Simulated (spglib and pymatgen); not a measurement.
Simulated powder pattern, Cu Kα, λ = 1.54184 Å (kinematic, ideal powder, no thermal factors, no anomalous dispersion; the 14 strongest lines at most, above 1 %, up to 2θ = 90°):

```csv
2θ (°),I/Imax (%)
13.29,100
14.04,51
19.32,38
19.43,35
24.61,30
24.66,33
31.14,26
31.25,22
33.81,37
36.68,20
36.94,14
37.58,23
37.64,19
43.63,14
```

Problem. Which structure gives this pattern?
A. KGeCl3, Cm (No. 8), a = 7.6305 Å, b = 7.5186 Å, c = 5.3351 Å, α = γ = 90.00°, β = 91.29°
B. KEu2Cl7, P2₁/c (No. 14), a = 7.1798 Å, b = 13.2160 Å, c = 13.3254 Å, α = γ = 90.00°, β = 90.39°
C. K2EuF5, Pnma (No. 62), a = 10.7512 Å, b = 7.4312 Å, c = 6.5417 Å, α = β = γ = 90.00°
D. K3BrCl2, P-3m1 (No. 164), a = b = 4.5216 Å, c = 11.0913 Å, α = β = 90.00°, γ = 120.00°

Solution. B, KEu2Cl7, P2₁/c (No. 14), a = 7.1798 Å, b = 13.2160 Å, c = 13.3254 Å, α = γ = 90.00°, β = 90.39°

Other candidates: KGeCl3, DFT-relaxed, Materials Project mp-998231; K2EuF5, DFT-relaxed, Materials Project mp-1212263; K3BrCl2, DFT-relaxed, Materials Project mp-1223790.

Coordinates from mp-1211760 of the Materials Project (computed, not measured). (spglib and pymatgen; tolerance 0.01 Å.)
